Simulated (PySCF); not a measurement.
Gas-phase reaction: O2 + 2 HCHO (formaldehyde) = 2 HCOOH

Computed with PySCF (xtb for GFN2) and rigid-rotor harmonic-oscillator thermochemistry at 1 bar. The comparison is the NASA 1993 polynomial table, which mixes measured and estimated data. † marks an energy on the PBE0/def2-TZVP geometry and frequencies; other levels use their own. MP2 and CCSD(T) freeze the core. 6-31G* has spherical d functions here. Open shells (unrestricted): O2 (multiplicity 3); the rest are closed-shell singlets. GFN2 has no spin-polarisation term. B3LYP is the form with VWN-RPA correlation. MP2 isn't extrapolated to the basis-set limit. CCSD(T) isn't extrapolated to the basis-set limit.

Levels: a) MP2/def2-TZVPP†; b) CCSD(T)/def2-SVP†; c) HF/6-31G*; d) B3LYP/6-31G*; e) GFN2-xTB.

Question: Order the levels by the distance of their ΔH°(298 K) from the table for this reaction, closest first.

Answer: a (-16 kJ), b (+35 kJ), d (+59 kJ), c (+102 kJ), e (-259 kJ)

The table gives -540 kJ. The order holds for this reaction alone, and for the 1993 entries, some of which have been revised since.
